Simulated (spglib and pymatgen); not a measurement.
Simulated powder pattern, Cu Kα, λ = 1.54184 Å (kinematic, ideal powder, no thermal factors, no anomalous dispersion; the 14 strongest lines at most, above 1 %, up to 2θ = 90°):

```tsv
2θ (°)	I/Imax (%)
15.37	29
18.93	21
21.67	100
23.65	21
24.47	27
25.03	18
27.28	22
29.61	16
30.46	52
31.02	15
36.19	22
49.09	24
52.78	15
54.83	17
```

### Question
To which candidate does the pattern belong?
(A) K3ClO, Pnma (No. 62), a = 7.3120 Å, b = 10.2299 Å, c = 7.1619 Å, α = β = γ = 90.00°
(B) Rb3ClO, Pnma (No. 62), a = 8.7137 Å, b = 4.3214 Å, c = 15.7208 Å, α = β = γ = 90.00°
(C) VCl3O, Pnma (No. 62), a = 4.9640 Å, b = 9.3769 Å, c = 11.5330 Å, α = β = γ = 90.00°
(D) V4Ag2O11, C2/m (No. 12), a = 15.2260 Å, b = 3.5581 Å, c = 9.4077 Å, α = γ = 90.00°, β = 127.10°

### Answer
C, VCl3O, Pnma (No. 62), a = 4.9640 Å, b = 9.3769 Å, c = 11.5330 Å, α = β = γ = 90.00°

Other candidates: V4Ag2O11, DFT-relaxed, Materials Project mp-19402; K3ClO, DFT-relaxed, Materials Project mp-572291; Rb3ClO, DFT-relaxed, Materials Project mp-755428.

The structure is the DFT-relaxed one (GGA, GGA+U or r2SCAN) of Materials Project entry mp-22938. By spglib and pymatgen, symprec 0.01 Å.
